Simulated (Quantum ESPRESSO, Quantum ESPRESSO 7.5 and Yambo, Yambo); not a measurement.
# Converging GW for MgI2 (1T monolayer) in Yambo

Wanted: a converged G0W0 gap of MgI2 (1T monolayer), or an estimate of the limit.

Calculated with Quantum ESPRESSO 7.5 and Yambo 5.3.0; PBE and many-body steps on it, plane waves.

### Step 1. The starting structure

The cell holds 3 atoms: 1 Mg and 2 I. Its edges and angles: a = 4.208 Å, b = 4.208 Å, c = 16.000 Å, α = 90.0°, β = 90.0°, γ = 120.0°. Vacuum lies along c.

The structure was relaxed with PBE. The runs that relaxed it are not among those shown. Spin-orbit coupling is left out unless a step names it.

### Step 2. Empty states on the mesh, 6×6×1 mesh, 356 bands

This step: Quantum ESPRESSO 7.5; DFT, PBE, plane waves, norm-conserving pseudopotentials.

The sums over transitions need many empty states on a uniform mesh; this step solves for them.

Contents of pw.in:

```
&control
  calculation = 'nscf'
  prefix = 'x'
  outdir = 'o'
  pseudo_dir = 'pseudo'
/
&system
  ibrav = 0
  nat = 3
  ntyp = 2
  ecutwfc = 76.0
  nbnd = 356
  force_symmorphic = .true.
/
&electrons
  conv_thr = 1e-9
  electron_maxstep = 80
  diago_full_acc = .true.
  diago_thr_init = 5e-6
/
ATOMIC_SPECIES
  Mg 24.305 Mg.upf
  I 126.9 I.upf
CELL_PARAMETERS angstrom
  4.2075425951 0.0000000002 0.0000000000
  -2.1037712978 3.6438387748 0.0000000000
  0.0000000000 0.0000000000 16.0000000000
ATOMIC_POSITIONS crystal
  Mg 0.0000000000 0.0000000000 0.5000000000
  I 0.3333333333 0.6666666667 0.6046917629
  I 0.6666666667 0.3333333333 0.3953082371
K_POINTS automatic
  6 6 1 0 0 0
```

On the command line:

```sh
$ OMP_NUM_THREADS=1 mpirun -n 4 pw.x -nk 4 -in pw.in > pw.out
```

Output:

```text
Program PWSCF v.7.5 starts

     This program is part of the open-source Quantum ESPRESSO suite
     for quantum simulation of materials; please cite
         "P. Giannozzi et al., J. Phys.:Condens. Matter 21 395502 (2009);
         "P. Giannozzi et al., J. Phys.:Condens. Matter 29 465901 (2017);
         "P. Giannozzi et al., J. Chem. Phys. 152 154105 (2020);
     in publications or presentations arising from this work. More details at

     Atomic positions and unit cell read from directory:
     o/x.save/

     Message from routine setup:
[...]
18.2107  18.4250  19.1131  19.5234  20.0187  20.3310  20.6016  20.9957
     [... 33 further rows ...]
    67.2862  67.2897  67.5981  67.6018  67.7825  67.8972  67.9216  67.9891
    68.0302  68.1217  68.1536  68.3011

          k = 0.0000-0.5774 0.0000 ( 18536 PWs)   bands (ev):

     [... further k-points ...]

     highest occupied, lowest unoccupied level (ev):    -1.4034    2.2619

     XML data file, pseudopotentials, collected wavefunctions

=------------------------------------------------------------------------------=
   JOB DONE.
=------------------------------------------------------------------------------=
```

Wall time 4.2 min (4 MPI ranks of Arm Neoverse V1, shared host); peak memory 2.5 GiB; 17 min of CPU time.

This step gave:

| Property | Result |
| --- | --- |
| gap | 3.665 eV |
| k of the valence top | 0, 0, 0 |
| k of the conduction bottom | 0, -0.5, 0 |
| least direct gap | 3.979 eV |
| k points computed | 7 |
| lowest point of the top converged band, above the valence top | 69.0914 eV |

On this mesh the gap is 3.665 eV.

The density comes from a self-consistent run that is not shown.

### Step 3. Conversion and set-up

This step: Yambo 5.3.0; conversion and set-up on PBE, plane waves, norm-conserving pseudopotentials.

The states are converted to the many-body program's format and the q mesh is built.

On the command line:

```sh
$ (cd o/x.save; p2y > p2y.log; mv SAVE ../..); yambo > setup.log
```

Output:

```text
 Yambo, version 5.3.0

 [02] CORE Variables Setup
 =========================

  [02.01] Unit cells
  ==================

  Cell kind             :  HCP
  Atoms in the cell     :  Mg  I
  number of Mg atoms    :  1
  number of I  atoms    :  2

  List of atomic masses
  Mass of Mg    :  24.30500
  Mass of I     :  126.9000

  List of atomic coordinates    : [cc]
  Mg1       :   0.00000   0.00000  15.11781  order 1
  I1       : -0.71251E-09   4.5906       18.283      order 2
  I2       :   3.97555   2.29529  11.95239  order 3

[...]
BZ  Q-points                                      :   36

 K/Q-points units:
 rlu = crystal or reduced units; cc = cartesian coordinates; iku = interal k-units

 Q [1]          [rlu]:  0.000000  0.000000  0.000000
 Q [2]          [rlu]:  0.40333E-17  0.16667       0.0000
 Q [3]          [rlu]:  0.80666E-17  0.33333       0.0000
 Q [4]          [rlu]: -0.12100E-16 -0.50000       0.0000
 Q [5]          [rlu]:  0.166667  0.166667  0.000000
 Q [6]          [rlu]:  0.166667  0.333333  0.000000
 Q [7]          [rlu]:  0.333333  0.333333  0.000000

  [03.01] X indexes
  =================

   [03.01.01] Sigma indexes
   ========================

 [06] Game Over & Game summary
```

### Step 4. 97 bands, 81.6 eV

G0W0 replaces the xc potential by the self-energy, built once from these orbitals. Only a window of levels is corrected, while the sums run over the empty bands that the input names.

This step: G0W0 on PBE, plane waves, norm-conserving pseudopotentials.

Contents of gw1.in:

```
HF_and_locXC
gw0
dyson
ppa
em1d
rim_cut
rim_w
RandQpts= 3000000
RandGvec= 100 RL
CUTGeo= "slab z"
RandGvecW= 9 RL
EXXRLvcs= 76 Ry
VXCRLvcs= 304 Ry
Chimod= "HARTREE"
% BndsRnXp
 1 | 97 |
%
NGsBlkXp= 6 Ry
% LongDrXp
 1 | 1 | 0 |
%
% GbndRnge
 1 | 97 |
%
DysSolver= "n"
ExtendOut
PPAPntXp= 27.21138 eV
% QPkrange
 1 | 1 | 29 | 32 |
 4 | 4 | 29 | 32 |
%
```

On the command line:

```sh
$ OMP_NUM_THREADS=1 mpirun -n 4 yambo -F gw1.in -J gw1 -C gw1 > gw1.log
```

Output:

```text
 Yambo, version 5.3.0

 [02] CORE Variables Setup
 =========================

  [... cell, symmetries and grids as in the set-up ...]

  [02.05] Energies & Occupations
  ==============================

  [X] === General ===
  [X] Electronic Temperature                        :  0.000000  0.000000 [eV K]
  [X] Bosonic    Temperature                        :  0.000000  0.000000 [eV K]
  [X] Finite Temperature mode                       : no
  [X] El. density                                   :  0.24459E+24 [cm-3]
  [X] Fermi Level                                   : -1.403412 [eV]

  [X] === Gaps and Widths ===
  [X] Conduction Band Min                           :  3.665263 [eV]
  [X] Valence Band Max                              :  0.000000 [eV]
  [X] Filled Bands                                  :  30
  [X] Empty Bands                                   :    31   356
  [X] Direct Gap                                    :  3.979035 [eV]
  [X] Direct Gap localized at k                     :  1
  [X] Indirect Gap                                  :  3.665263 [eV]
  [X] Indirect Gap between kpts                     :   1   4
  [X] Last valence band width                       :  0.671967 [eV]
  [X] 1st conduction band width                     :  1.070350 [eV]

 [03] Transferred momenta grid and indexing
 ==========================================

 IBZ Q-points                                      :   7
 BZ  Q-points                                      :   36

 K/Q-points units:
 rlu = crystal or reduced units; cc = cartesian coordinates; iku = interal k-units

 Q [1]          [rlu]:  0.000000  0.000000  0.000000
 Q [2]          [rlu]:  0.40333E-17  0.16667       0.0000
 Q [3]          [rlu]:  0.80666E-17  0.33333       0.0000
 Q [4]          [rlu]: -0.12100E-16 -0.50000       0.0000
 Q [5]          [rlu]:  0.166667  0.166667  0.000000
 Q [6]          [rlu]:  0.166667  0.333333  0.000000
 Q [7]          [rlu]:  0.333333  0.333333  0.000000

 [04] Coloumb potential Random Integration (RIM)
 ===============================================

 Performing RIM of v_slab

  [04.01] RIM initialization
  ==========================

  * Diagonal components only detected *

  8 x (sBL volume)        :  0.033298 [a.u.]
  sBZ random points       :  3000000
  Points outside the sBZ  :  24000829
  RL volume               :  0.149843 [a.u.]
  Integrated volume       :  0.149837 [a.u.]

  [04.02] RIM integrals
  =====================

  Gamma point sphere radius             :  0.035709 [a.u.]
  Points outside the sphere             :  2398884
  [Int_sBZ(q=0) 1/q^2]*(Vol_sBZ)^(-1/3) =:  7.474062
                                 should be <:  7.795600

  Summary of Coulomb integrals for non-metallic bands |Q|[au] RIM/Bare

  Q [1] 0.100000E-4 0.958754 * Q [2] 0.152079 0.990823
  Q [5] 0.263409 1.022660 * Q [3] 0.304159 1.022159
  Q [6] 0.402364 1.017226 * Q [4] 0.456238 1.014482
  Q [7] 0.526819 1.011227
  Non-periodic chartesian directions : none
  Optical renormalization            :  30.23562 [au]
  Polarizability dimension           : length

 [05] Coloumb potential CutOffslab
 =================================

 Cut directionsZ
 Slab Cutoff:Z
 Symmetry test passed : yes

 [06] Dipoles
 ============

  [06.01] Setup: observables and procedures
  =========================================

  [WARNING] [x,Vnl] slows the Dipoles computation. To neglect it rename the ns.kb_pp file

 [07] Dynamic Dielectric Matrix (PPA)
 ====================================

 [WR./gw1//ndb.pp]---------------------------------------------------------------
  Brillouin Zone Q/K grids (IBZ/BZ)                :    7   36    7   36
  RL vectors                                       :  21779 [WF]
  Coulomb cutoff potential                         : slab z
  Electronic Temperature                           :  0.000000 [K]
  Bosonic    Temperature                           :  0.000000 [K]
  PPA    diel. fun.  energies                      : Perdew, Burke & Ernzerhof(X)+Perdew, Burke & Ernzerhof(C)
[...]
RL vectors in the sum                            :  21779
  [r,Vnl] included                                 : yes
  Field direction                                  :  0.707107E-5  0.707107E-5   0.00000
  BZ energy Double Grid                            : no
  BZ energy DbGd points                            : 0
  BZ Q point size factor                           : -1.000000
  X Optical Averaged directions                    : none

 [08] Local Exchange-Correlation + Non-Local Fock
 ================================================

 [VXC] Plane waves :  148115
 [EXS] Plane waves :  18431

 QP @ state[ 1 ] K range:  1  1
 QP @ state[ 1 ] b range:   29   32
 QP @ state[ 2 ] K range:   4   4
 QP @ state[ 2 ] b range:   29   32

 [xc] Functional : Perdew, Burke & Ernzerhof(X)+Perdew, Burke & Ernzerhof(C)
 [xc] LIBXC used to calculate xc functional
  PP Number of Atomic Species                      :  2
  NLCC RL compoments                               :  148115
  PP Number of Atomic Species                      :  2
  NLCC RL compoments                               :  148115

 [xc] E_xc :  -51.63343 [Ha]
      E_xc :  -103.2669 [Ry]

  Local XC kind (lXC) : Perdew, Burke & Ernzerhof(X)+Perdew, Burke & Ernzerhof(C)
  Non-Local XC kind (nlXC) : Hartree-Fock

  Corrections @ K [1] :  [eV]
 <29|nlXC|29> = -16.54534 -0.66382E-17 <29|lXC|29> = -13.82048  0.18882E-15
 <30|nlXC|30> = -16.54529  0.24104E-17 <30|lXC|30> = -13.82048 -0.37763E-15
 <31|nlXC|31> = -5.758099 -0.20153E-18 <31|lXC|31> = -9.514106 -0.37763E-15
 <32|nlXC|32> = -4.904980  0.54718E-18 <32|lXC|32> = -8.904741  0.28323E-15

  Corrections @ K [4] :  [eV]
 <29|nlXC|29> = -16.01394  0.27719E-17 <29|lXC|29> = -12.92482 -0.47204E-16
 <30|nlXC|30> = -16.30376 -0.22452E-17 <30|lXC|30> = -13.39132  0.23602E-16
 <31|nlXC|31> = -5.720157  0.13837E-17 <31|lXC|31> = -9.602717  0.22940E-27
 <32|nlXC|32> = -4.763227  0.10506E-18 <32|lXC|32> = -8.729523  0.70806E-16

 [09] Dyson equation: Newton solver
 ==================================

  [09.01] RIM-W interpolation
  ===========================

  [WARNING] RIM-W works only for 2D semiconductors with slab cutoff
  Found compatible q grid: 2D
  q_min[ 1 ]:  0.16667      0.37797E-11   0.0000     [rlu]
   0.166667  0.083333  0.000000 [iku]
  q_min[ 2 ]:  0.40333E-17  0.16667       0.0000     [rlu]
  -0.91479E-11  0.16667       0.0000     [iku]
  G-vectors :   9
  G-vectors loaded:   61
  Number of interpolated frequencies:  2

  Evaluating coefficients q = 0
  Evaluating coefficients q = 0

  [09.02] RIM-W integrals
  =======================

  8 x (sBL volume)        :  0.033298 [a.u.]
  sBZ random points       :  3000000
  Points outside the sBZ  :  24000829
  RL volume               :  0.149843 [a.u.]
  Integrated volume       :  0.149837 [a.u.]

  [09.03] RIM integrals
  =====================

  Comparison between head Wc = W - v averages: < Wc > [au] RIM-W/RIM

   < -Wc [Q = 1] > 0.171508E-1 0.119192E-4 * < -Wc [Q = 2] > 0.003899 0.003767
   < -Wc [Q = 3] > 0.804080E-3 0.791515E-3 * < -Wc [Q = 4] > 0.288518E-3 0.285468E-3
   < -Wc [Q = 5] > 0.001146 0.001127 * < -Wc [Q = 6] > 0.405297E-3 0.401614E-3
   < -Wc [Q = 7] > 0.204806E-3 0.204004E-3

  Comparison between head Wc = W - v averages: < Wc > [au] RIM-W/RIM

   < -Wc [G = 1,G`=0] > 0.171508E-1 0.119192E-4 * < -Wc [G = 2,G`=0] >-0.001239 0.000000
   < -Wc [G = 3,G`=0] >-0.001239 0.000000 * < -Wc [G = 4,G`=0] >-0.175121E-4  0.00000
   < -Wc [G = 5,G`=0] >-0.175030E-4  0.00000 * < -Wc [G = 6,G`=0] > 0.106889E-3  0.00000
   < -Wc [G = 7,G`=0] > 0.106879E-3  0.00000 * < -Wc [G = 8,G`=0] >-0.166604E-4  0.00000
   < -Wc [G = 9,G`=0] >-0.166596E-4  0.00000

 [10] G0W0 (W PPA)
 =================

 [  GW  ] Bands range     :    1   97
 [GW/PPA] G damping       :  0.100000 [eV]

 QP @ state[ 1 ] K range:  1  1
 QP @ state[ 1 ] b range:   29   32
 QP @ state[ 2 ] K range:   4   4
 QP @ state[ 2 ] b range:   29   32

  Sc/G bands                                       :    1   97
  Sc/G damping                                     :  0.100000 ev
  Sc bands terminator                              : no
  Sx RL components                                 :  18431

  QP @ state[ 1 ] K range                          :  1  1
  QP @ state[ 1 ] b range                          :   29   32
  QP @ state[ 2 ] K range                          :   4   4
  QP @ state[ 2 ] b range                          :   29   32
  GF energies kind                                 : Perdew, Burke & Ernzerhof(X)+Perdew, Burke & Ernzerhof(C)
  GF WF`s kind                                     : Perdew, Burke & Ernzerhof(X)+Perdew, Burke & Ernzerhof(C)
  Xs energies kind                                 : Perdew, Burke & Ernzerhof(X)+Perdew, Burke & Ernzerhof(C)
  Xs WF`s kind                                     : Perdew, Burke & Ernzerhof(X)+Perdew, Burke & Ernzerhof(C)

 [14] Game Over & Game summary
```

This step gave:

```
G0W0 gap on the points computed              : 5.851 eV
starting gap on the mesh                     : 3.665 eV
k of the valence top                         : 0, 0, 0
k of the conduction bottom                   : 0, -0.5, 0
least direct G0W0 gap on the computed points : 6.121 eV
Z at the valence top                         : 0.8150
Z at the conduction bottom                   : 0.8338
```

The gap on the mesh goes from 3.67 eV to 5.85 eV, a correction of +2.19 eV.

(Part 1 of 2 ends here.)

[Paths, hosts, dates, memory and timing lines, banners, echoed tables and standing remarks are left out of the program output.]

[Logs are printed without paths, hosts, clocks, repeated set-up lines and the standing remarks that a program may print on its own settings, such as how far it seeks lower states.]

[Runs of the session that timed out or met a known fault of the program may be left out.]

[Hosts, paths, dates, database ids (printed as entryN), source tags and the programs' standing remarks are cut or masked in the printed files.]
